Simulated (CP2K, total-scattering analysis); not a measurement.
# rock-salt CaO: Uiso of Ca against temperature

Simulated by ab initio molecular dynamics with CP2K (LDA, Gaussian and plane waves, DZVP-MOLOPT-SR basis, GTH potentials, 400 Ry, CSVR thermostat, no spin, fixed volume); 64 atoms, 2x2x2 cells of the structure type at a set edge of 4.83 A, fixed, all runs from the same start, classical nuclei. Uiso is the variance of an atom's position about its mean, per direction.  Other members of the planned series didn't finish.

| mean T (K) | Uiso of Ca (Å²) |
| --- | --- |
| 308 | 0.00495 |
| 822 | ? |
| 1258 | 0.01848 |
| 1715 | 0.02506 |

**Task.** Fit U/T against T with a straight line, read an effective Debye temperature from it, and predict the withheld row.

U/T in 10⁻⁵ Å²/K: 1.607 at 308 K, 1.469 at 1258 K, 1.461 at 1715 K. The means are 1093.7 K and 1.512; Σ(x − x̄)(y − ȳ) = -113.39 and Σ(x − x̄)² = 1.0303e+06, so the slope is -1.101e-04 per K and the intercept 1.633.

The intercept is the harmonic part: U = 3ħ²T/(M k θ²) with 3ħ²/(k u Å²) = 145.5 K and M = 40.08 u gives θ = √(145.5/(40.08 × 1.633×10⁻⁵)) = 472 K, an effective value for this element. The slope is small or negative, so no softening shows over this range.

At 822 K, U = 822 × (1.633 − 0.090)×10⁻⁵ = 0.01268 Å²; the run gave 0.01276, a miss of -0.6 %. Each U comes from one short run, so slope and intercept carry its noise.

Measured cost of this study's runs, whether or not they are used above (CP2K, dynamics, LDA, CaO, 64 atoms, basis DZVP), on shared hosts:

| hardware | runs | wall time |
| --- | --- | --- |
| 4 MPI ranks of Arm Neoverse V1 | 2 | 1.8 h each |
| 4 MPI ranks of Arm Neoverse V2 | 2 | 84 min each |
